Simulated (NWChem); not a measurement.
Molecule: C₂H₆HfS; SMILES [CH3][Hf]([CH3])=[S]

```xyz
10

Hf     0.2781    -0.1668     0.0000
S     -0.2827     1.9774     0.0000
C     -0.7916    -1.0382     1.7195
H     -1.8780    -0.8802     1.6032
H     -0.6167    -2.1300     1.7878
H     -0.5060    -0.5748     2.6803
C     -0.7916    -1.0382    -1.7195
H     -0.6167    -2.1300    -1.7878
H     -1.8780    -0.8802    -1.6032
H     -0.5060    -0.5748    -2.6803
```
Atoms are numbered in this order, from 1.

Program: NWChem. All runs use the structure optimised with PBE0/def2-SVP. No frequency run checked for a minimum. def2 effective core potentials on Hf; no spin-orbit coupling.

For level PBE/def2-SVP:

```
Item                         Result
---------------------------  ------
highest occupied level (eV)   -5.49
dipole (D)                     5.49
```

**Question.** What are these values for level OLYP/def2-SVP?

**Answer.** The highest occupied level (eV) is -5.32. The dipole (D) is 5.61.
